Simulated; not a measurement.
Input:

Input for the program:
```yaml
crystal:
  periodic: [false, false, false]
  atoms:
    - {symbol: C, position_ang: [2.58933448, 0.04297139, -0.64077235]}
    - {symbol: C, position_ang: [1.21753887, 0.46761946, -0.95295999]}
    - {symbol: C, position_ang: [0.15625593, -0.20816387, -0.04492534]}
    - {symbol: C, position_ang: [0.39466612, 0.19785892, 1.40624209]}
    - {symbol: C, position_ang: [-1.24998760, 0.16530896, -0.52154977]}
    - {symbol: C, position_ang: [-2.35424901, -0.60943577, 0.18959471]}
    - {symbol: H, position_ang: [3.32257038, 0.73201972, -0.27153730]}
    - {symbol: H, position_ang: [2.85669202, -0.99385767, -0.71663482]}
    - {symbol: H, position_ang: [1.12120345, 1.55091244, -0.86240426]}
    - {symbol: H, position_ang: [0.96986617, 0.18978990, -1.98674407]}
    - {symbol: H, position_ang: [0.28048786, -1.29302834, -0.13224092]}
    - {symbol: H, position_ang: [1.42271696, -0.02215237, 1.68665591]}
    - {symbol: H, position_ang: [-0.26684617, -0.34277840, 2.07793307]}
    - {symbol: H, position_ang: [0.22387582, 1.26500310, 1.53498087]}
    - {symbol: H, position_ang: [-1.32144338, -0.03359517, -1.59408692]}
    - {symbol: H, position_ang: [-1.40606873, 1.23666687, -0.37420453]}
    - {symbol: H, position_ang: [-2.19074096, -1.68079735, 0.09335537]}
    - {symbol: H, position_ang: [-2.39221066, -0.35997808, 1.24649627]}
    - {symbol: H, position_ang: [-3.32092723, -0.37026972, -0.24822769]}
basis:
  gaussian:
    orbitals: def2-TZVP
hamiltonian:
  xc: b3lyp
  dispersion: d3bj
magnetization: {spin_polarized: true, initial_magnetization: 1}
relax: {f_tol: 0.002, max_steps: 150}
```

### Question
Which total energy does the run end on?

### Answer
-236.52881 Eh (B3LYP-D3(BJ)/def2-TZVP). The basis has 264 functions.

It need not be the lowest isomer of its formula.
